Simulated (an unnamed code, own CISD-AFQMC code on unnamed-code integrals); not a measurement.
HS2, SMILES `[S+]S` (triplet; the order of the spin states depends on the level) (charge 1, multiplicity 3). This triplet lies 0.40 eV above the relaxed singlet at the level composite: frozen-core CCSD(T) with HF/cc-pV5Z and the correlation energy extrapolated as X^-3 from cc-pVQZ and cc-pV5Z, plus phaseless AFQMC minus CCSD(T) in cc-pVTZ // B3LYP-D3(BJ)/def2-TZVP (unnamed code); other levels give the other order.

Cartesian coordinates (Å):
SMILES: S[S+]
```xyz
3

S      1.4105    -0.2462     0.0000
S     -0.3253     0.6903     0.0000
H     -1.0853    -0.4441     0.0000
```
Charge +1, spin multiplicity 3.

Frozen-core correlation energies in cc-pVTZ at a geometry from B3LYP-D3(BJ)/def2-TZVP, on an HF energy of -795.35262 Ha (<S^2> = 2.04). Wave-function levels are from the unnamed code, the walk from an own CISD-AFQMC code on the unnamed code integrals (time step 0.005/Ha, trial state from CCSD amplitudes, largest double 0.05).

```csv
level,correlation energy (mHa)
MP2,-296.8
CCSD,-333.2
CCSD(T),-350.2
```

**Question.** What correlation energy does phaseless AFQMC give, and where does it lie among these levels?

**Answer.** -351.7 ± 0.3 mHa (one standard error). AFQMC minus each level: MP2 -55.0 mHa, CCSD -18.6 mHa, CCSD(T) -1.6 mHa.
